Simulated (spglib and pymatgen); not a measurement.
**Ho₁₂InPt₇: one structure**

A powder of Ho$_{12}$InPt$_{7}$ is tetragonal.

Simulated powder pattern, Cu Kα1, λ = 1.54056 Å (kinematic, ideal powder, no thermal factors, no anomalous dispersion; the 18 strongest lines at most, above 1 %, up to 2θ = 90°):

```csv
2θ (°),I/Imax (%)
16.47,9.8
32.66,69
33.00,36
33.28,17
33.74,49
34.84,41
35.11,100
35.81,16
37.28,56
37.60,25
45.30,15
45.95,12
47.75,12
50.88,16
56.50,17
62.64,16
67.62,11
69.87,14
```

Index the lines and give the lattice centring and cell parameters.

Centring I, a = b = 11.5067 Å, c = 14.3402 Å, α = β = γ = 90.00°. Lines: 16.47° (112), 32.66° (411), 33.00° (330), 33.28° (224), 33.74° (323), 34.84° (420), 35.11° (314), 35.81° (215), 37.28° (413), 37.60° (006), 45.30° (415), 45.95° (530), 47.75° (217), 50.88° (336), 56.50° (710)+(550), 62.64° (714)+(554), 67.62° (725), 69.87° (716)+(556). The structure behind the pattern has space group I4/mcm (No. 140); the lines alone need not fix it.

The structure is the DFT-relaxed one (GGA, GGA+U or r2SCAN) of Materials Project entry mp-31109. Analysis: spglib and pymatgen, 0.01 Å.
